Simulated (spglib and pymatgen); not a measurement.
```
CELL_PARAMETERS angstrom
      0.00000     5.15024     5.15024
      5.15024     0.00000     5.15024
      5.15024     5.15024     0.00000
ATOMIC_POSITIONS crystal
  Cr 0.62500 0.62500 0.62500
  Cr 0.12500 0.62500 0.62500
  Cr 0.62500 0.62500 0.12500
  Cr 0.62500 0.12500 0.62500
  Hg 0.00000 0.00000 0.00000
  Hg 0.25000 0.25000 0.25000
  S  0.39093 0.82721 0.39093
  S  0.85907 0.85907 0.85907
  S  0.82721 0.39093 0.39093
  S  0.85907 0.85907 0.42279
  S  0.39093 0.39093 0.82721
  S  0.42279 0.85907 0.85907
  S  0.39093 0.39093 0.39093
  S  0.85907 0.42279 0.85907
```

### Question
Give the reciprocal lattice vectors (with 2π) and the volume of the Brillouin zone.

### Answer
rows in 1/Å:
```
-0.6100   0.6100   0.6100
 0.6100  -0.6100   0.6100
 0.6100   0.6100  -0.6100
```

Zone volume 0.9079 Å⁻³.

### Question
Reduce the Γ-centred 6×6×6 Monkhorst–Pack mesh by symmetry and time reversal: how many points are left?

### Answer
16 of 216.

The structure is the DFT-relaxed one (GGA, GGA+U or r2SCAN) of Materials Project entry mp-15973. Analysis: spglib and pymatgen, 0.01 Å.
